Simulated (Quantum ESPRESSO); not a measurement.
# Electric field gradients in Rb₂TlBiBr₆

```yaml
crystal:
  lattice:
    - [0.00000, 6.01789, 6.01789]
    - [6.01789, 0.00000, 6.01789]
    - [6.01789, 6.01789, 0.00000]
  atoms:
    - { symbol: Rb, position: [0.75000, 0.75000, 0.75000] }
    - { symbol: Rb, position: [0.25000, 0.25000, 0.25000] }
    - { symbol: Tl, position: [0.50000, 0.50000, 0.50000] }
    - { symbol: Bi, position: [0.00000, 0.00000, 0.00000] }
    - { symbol: Br, position: [0.76150, 0.23850, 0.23850] }
    - { symbol: Br, position: [0.23850, 0.76150, 0.76150] }
    - { symbol: Br, position: [0.23850, 0.76150, 0.23850] }
    - { symbol: Br, position: [0.76150, 0.23850, 0.76150] }
    - { symbol: Br, position: [0.23850, 0.23850, 0.76150] }
    - { symbol: Br, position: [0.76150, 0.76150, 0.23850] }
```
The geometry is a computed Materials Project entry, not a measured one. It is Rb2TlBiBr6 in Fm-3m; whether this form has been observed was not checked. Stability against distortions was not tested.

Principal values are ordered |Vxx| ≤ |Vyy| ≤ |Vzz|, η = (Vxx − Vyy)/Vzz, and C_Q = eQVzz/h is given by its size. Cores are frozen. Against all-electron runs on small test molecules, this scheme's |Vzz| missed by −5 % on Br.

Quadrupole moments taken as inputs (sizes, barn, from the tables of PySCF and pymatgen): ⁸⁵Rb 0.276, ²⁰⁹Bi 0.516, ⁷⁹Br 0.313.

**Question.** What do the calculations give at each independent site (field gradients by a PBE PAW density (pw.x of a modified build of Quantum ESPRESSO, JTH datasets) with the all-electron reconstruction of Petrilli and co-workers, 20 Ha, k-mesh 4×4×4 through Γ)?

**Answer.** 
```csv
site,site symmetry,Vzz (a.u.),η_Q,∣C_Q∣ (MHz)
"Rb (atoms 1, 2)",-43m,0,–,0 (⁸⁵Rb)
Tl (atom 3),m-3m,0,–,–
Bi (atom 4),m-3m,0,–,0 (²⁰⁹Bi)
"Br (atoms 5, 6, 7, 8, 9, 10)",4mm,2.437,0.00,179 (⁷⁹Br)
```
